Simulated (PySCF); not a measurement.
Gas-phase reaction: 2 GaH₃ + GaCl₃ → 3 GaCl + 6 H

Method: PySCF energies plus ideal-gas RRHO corrections (1 bar). † marks an energy on the PBE0/def2-TZVP geometry and frequencies; other levels use their own. CCSD(T) freezes the core. Open shells (unrestricted): H (multiplicity 2); the rest are closed-shell singlets. B3LYP is the form with VWN-RPA correlation. Ga: all electrons, no relativistic terms. GaH₃: computed as isolated molecules; such fragments, hydroxides, amides, oligomers or adducts are transient or little studied in the gas. CCSD(T) isn't extrapolated to the basis-set limit; its ΔH°(298 K) is 1246.9 kJ in def2-SVP and 1294.4 kJ in def2-TZVPP. The harmonic model lacks anharmonicity and excited electronic states, which grow with temperature; levels with a mode under 35 cm⁻¹ are left out.

```csv
level,"ΔE electronic, kJ","ΔH°(298 K), kJ","ΔS°(298 K), J/K","ΔG°(800 K), kJ"
B3LYP/def2-TZVP†,1285,1211,646,678
CCSD(T)/def2-TZVPP†,1369,1294,646,761
M06-2X/def2-TZVP†,1314,1239,646,706
PBE/def2-TZVP†,1248,1174,646,641
PBE0/def2-QZVP†,1298,1223,646,690
PBE0/def2-SVP†,1297,1222,646,689
PBE0/def2-TZVP,1294,1219,646,686
r2SCAN/def2-TZVP†,1349,1274,646,741
ωB97M-V/def2-TZVP†,1328,1254,646,721
```
ΔH° is lowest at PBE/def2-TZVP† and highest at CCSD(T)/def2-TZVPP†. No reference value is set beside these.
